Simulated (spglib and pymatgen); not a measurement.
Simulated powder pattern, Cu Kα, λ = 1.54184 Å (kinematic, ideal powder, no thermal factors, no anomalous dispersion; the 14 strongest lines at most, above 1 %, up to 2θ = 90°):

```json
[
 {"2θ (°)": "30.57", "I/Imax (%)": "100"},
 {"2θ (°)": "36.35", "I/Imax (%)": "47"},
 {"2θ (°)": "43.78", "I/Imax (%)": "12"},
 {"2θ (°)": "46.04", "I/Imax (%)": "5.9"},
 {"2θ (°)": "48.21", "I/Imax (%)": "21"},
 {"2θ (°)": "50.31", "I/Imax (%)": "24"},
 {"2θ (°)": "58.17", "I/Imax (%)": "15"},
 {"2θ (°)": "60.03", "I/Imax (%)": "12"},
 {"2θ (°)": "61.85", "I/Imax (%)": "7.5"},
 {"2θ (°)": "68.87", "I/Imax (%)": "18"},
 {"2θ (°)": "72.24", "I/Imax (%)": "6.3"},
 {"2θ (°)": "78.83", "I/Imax (%)": "7.8"},
 {"2θ (°)": "82.06", "I/Imax (%)": "5.5"},
 {"2θ (°)": "88.46", "I/Imax (%)": "7.8"}
]
```

**Question.** To which candidate does the pattern belong?
A) Ba(ZnSb)2, Pnma (No. 62), a = 10.6424 Å, b = 4.5225 Å, c = 11.6535 Å, α = β = γ = 90.00°
B) Ce(FeSb3)4, Im-3 (No. 204), a = b = c = 9.1563 Å, α = β = γ = 90.00°
C) Ba(FeSb3)4, Im-3 (No. 204), a = b = c = 9.2470 Å, α = β = γ = 90.00°
D) Ba5(InSb3)2, Pbam (No. 55), a = 13.5427 Å, b = 15.5130 Å, c = 4.8486 Å, α = β = γ = 90.00°

**Answer.** C, Ba(FeSb3)4, Im-3 (No. 204), a = b = c = 9.2470 Å, α = β = γ = 90.00°

Other candidates: Ba5(InSb3)2, DFT-relaxed, Materials Project mp-615760; Ce(FeSb3)4, DFT-relaxed, Materials Project mp-1181682; Ba(ZnSb)2, DFT-relaxed, Materials Project mp-14207.

Coordinates from mp-1189647 of the Materials Project (computed, not measured). Analysis: spglib and pymatgen, 0.01 Å.
